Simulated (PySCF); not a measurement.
Homolysis of single bonds, series SiH2(OH)-X. Isolated molecules, 0 K electronic values unless said otherwise. One relaxed conformer stands for each flexible species; it need not be the lowest. Strings in code marks are SMILES.

The numbers are results of B3LYP-D3(BJ)/def2-TZVP // PBE0-D4/def2-TZVP (PySCF), not measurements. B3LYP has the VWN-RPA correlation part, as in Gaussian. 

```csv
species,highest occupied spin orbital (eV)
radical fragment (`[OH]`),-8.84
radical fragment (`O[SiH2]`),-5.89
radical fragment (`C[CH2]`),-5.60
radical fragment (`[SiH2]I`),-6.14
"whole molecule (`O[SiH2]OC` (C–O–Si–O torsion 66°, O–Si–O–H torsion 69°))",–
radical fragment (`N#C[SiH2]`),-6.91
radical fragment (`O=C(C)[SiH2]`),-6.04
"whole molecule (`C=C[SiH2]O` (C–C–Si–O torsion 6°, C–Si–O–H torsion 73°))",–
```
